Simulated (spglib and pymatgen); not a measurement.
```cif
data_Cu21Pd7
_chemical_formula_sum 'Cu21 Pd7'
_space_group_name_H-M_alt 'P4/mmm'
_space_group_IT_number 123
_space_group_name_Hall '-P 4 2'
_cell_length_a 3.68380
_cell_length_b 3.68380
_cell_length_c 25.52371
_cell_angle_alpha 90.000
_cell_angle_beta 90.000
_cell_angle_gamma 90.000
loop_
_atom_site_label
_atom_site_type_symbol
_atom_site_symmetry_multiplicity
_atom_site_Wyckoff_symbol
_atom_site_fract_x
_atom_site_fract_y
_atom_site_fract_z
_atom_site_occupancy
Cu1 Cu 4 i 0.00000 0.50000 0.14290 1
Cu2 Cu 2 g 0.00000 0.00000 0.07130 1
Cu3 Cu 2 h 0.50000 0.50000 0.35680 1
Cu4 Cu 2 g 0.00000 0.00000 0.21430 1
Cu5 Cu 4 i 0.00000 0.50000 0.28560 1
Cu6 Cu 4 i 0.00000 0.50000 0.42840 1
Cu7 Cu 1 d 0.50000 0.50000 0.50000 1
Cu8 Cu 2 f 0.00000 0.50000 0.00000 1
Pd1 Pd 2 g 0.00000 0.00000 0.35680 1
Pd2 Pd 2 h 0.50000 0.50000 0.07160 1
Pd3 Pd 2 h 0.50000 0.50000 0.21450 1
Pd4 Pd 1 b 0.00000 0.00000 0.50000 1
```

Describe the stacking of atomic layers parallel to (001) and the surface mesh of an ideal cut.

Surface mesh 3.684 Å × 3.684 Å, angle 90.0°, area 13.57 Å². The stacking repeats (up to a lateral shift) every 25.524 Å. Layers (atoms within 0.1 Å grouped), per mesh:

```csv
layer,height (Å),atoms,gap to next (Å)
1,0.00,Cu2,1.83
2,1.83,Cu Pd,1.83
3,3.65,Cu2,1.83
4,5.48,Cu Pd,1.82
5,7.30,Cu2,1.82
6,9.12,Pd Cu,1.82
7,10.94,Cu2,1.82
8,12.77,Pd Cu,1.82
9,14.59,Cu2,1.82
10,16.41,Cu Pd,1.82
11,18.24,Cu2,1.82
12,20.06,Cu Pd,1.82
13,21.88,Cu2,1.82
14,23.70,Cu Pd,1.83
```

The structure is the DFT-relaxed one (GGA, GGA+U or r2SCAN) of Materials Project entry mp-672265. Analysis: spglib and pymatgen, 0.01 Å.
